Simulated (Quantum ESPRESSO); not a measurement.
Field gradients of Rb₂LiBiF₆ from the PAW reconstruction of the field gradient on a scalar-relativistic PBE ground state (a modified build of Quantum ESPRESSO, JTH datasets). The input of pw.x:

```
&CONTROL
  calculation = 'scf'
  prefix = 'x'
  pseudo_dir = './pseudo'
  outdir = './out'
  tprnfor = .true.
/
&SYSTEM
  ibrav = 0
  nat = 10
  ntyp = 4
  ecutwfc = 45
  ecutrho = 180
  occupations = 'fixed'
  nbnd = 43
/
&ELECTRONS
  conv_thr = 1e-11
/
ATOMIC_SPECIES
Rb 85.468 Rb.GGA_PBE-JTH.UPF
Li 6.940 Li.GGA_PBE-JTH.UPF
Bi 208.980 Bi.GGA_PBE-JTH.UPF
F 18.998 F.GGA_PBE-JTH.UPF
CELL_PARAMETERS angstrom
    0.000000000000     4.470886200000     4.338087600000
    4.470886200000     0.000000000000     4.338087600000
    4.470886200000     4.470886200000     0.000000000000
ATOMIC_POSITIONS crystal
Rb     0.250000000000     0.250000000000     0.250000000000
Rb     0.750000000000     0.750000000000     0.750000000000
Li     0.500000000000     0.500000000000     0.500000000000
Bi    -0.000000000000     0.000000000000    -0.000000000000
F      0.262233923800     0.262233923800     0.737766076200
F      0.737766076200     0.737766076200     0.262233923800
F      0.744938980600     0.255061019400     0.255061019400
F      0.255061019400     0.744938980600     0.744938980600
F      0.255061019400     0.744938980600     0.255061019400
F      0.744938980600     0.255061019400     0.744938980600
K_POINTS automatic
5 5 5 0 0 0
```
The cell was made here from a computed Materials Project entry: strained by -2 % along the cube axis and by +1 % across it, atoms relaxed (PBE without dispersion, pw.x of Quantum ESPRESSO, symmetry kept). The parent is Rb2LiBiF6 in Fm-3m; whether this form has been observed was not checked. Stability against distortions was not tested.

Vzz is the sum of three terms, each taken along its main axis: the smooth valence density, the ions (nucleus and frozen core) with the augmentation charges of all other spheres, and the all-electron minus smooth density in the atom's own sphere. The split hangs on the datasets.  Cores are frozen. Against all-electron runs on small test molecules, this scheme's |Vzz| missed by −6 to +4 % (−29 % in KF) on F. Bi had no test against all-electron runs. Spin–orbit coupling is left out, a limit on Bi.

| site | smooth valence density | ions and other spheres | own sphere | Vzz (a.u.) |
|---|---|---|---|---|
| Bi (atom 4) | 0.000 | 0.000 | ___ | ___ |
| F1 (atoms 5, 6) | -0.047 | 0.155 | ___ | ___ |
| F2 (atoms 7, 8, 9, 10) | -0.033 | 0.138 | ___ | ___ |

Problem. Complete the blanks.

Solution. 
- Bi (atom 4), own sphere: 0.054
- Bi (atom 4), Vzz (a.u.): 0.054
- F1 (atoms 5, 6), own sphere: 0.465
- F1 (atoms 5, 6), Vzz (a.u.): 0.573
- F2 (atoms 7, 8, 9, 10), own sphere: 0.454
- F2 (atoms 7, 8, 9, 10), Vzz (a.u.): 0.559
